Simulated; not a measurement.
A set of cells, compared by their band gap.

Cell A: BP (zinc blende, F-43m), 2 atoms in the cell, k-point mesh 14×14×14 on the run's own vectors.
```xyz
2
Lattice="0.0000 2.2740 2.2740 2.2740 0.0000 2.2740 2.2740 2.2740 0.0000" Properties=species:S:1:pos:R:3 pbc="T T T"
B      0.0000     0.0000     0.0000
P      3.4111     3.4111     3.4111
```

Cell B: BP (wurtzite, P6₃mc), 4 atoms in the cell; this is a cell whose start was taken from, or built on, an entry of a structure database, and that this text hasn't matched to a measured one, k-point mesh 12×12×6 on the run's own vectors.
```
BP
1.0
    3.19961     0.00000     0.00000
   -1.59980     2.77094     0.00000
    0.00000     0.00000     5.30535
B P
2 2
Direct
  0.66667   0.33333   0.50038
  0.33333   0.66667   0.00038
  0.66667   0.33333   0.87462
  0.33333   0.66667   0.37462
```

Computed with an electronic-structure code (plane waves, PAW), its PAW set soft_1, cutoff 500 eV. The structures are at rest with PBE; other levels are single points on them. Neutral cells; Fermi-Dirac smearing of at most 0.05 eV in the solids, energies taken to zero width. The lattices are those relaxed with PBE, so at other levels the solids can be strained. A dispersion term ran beside these levels; it doesn't touch the electrons. Gaps are highest filled to lowest empty Kohn-Sham level on the run's k-point mesh, states of defects and surfaces included; edges off the mesh make the true gap smaller, and under 0.08 eV counts as none; a gap is called direct where the least direct separation is within 0.02 eV of it.

Task: Predict the band gap (eV) of each cell with r2SCAN.

Result: 
```
system           r2SCAN
------  ---------------
A       1.43 (indirect)
B       1.23 (indirect)
```

With r2SCAN the value of A exceeds that of B by 0.2 eV.

The program is a code for electronic structure.
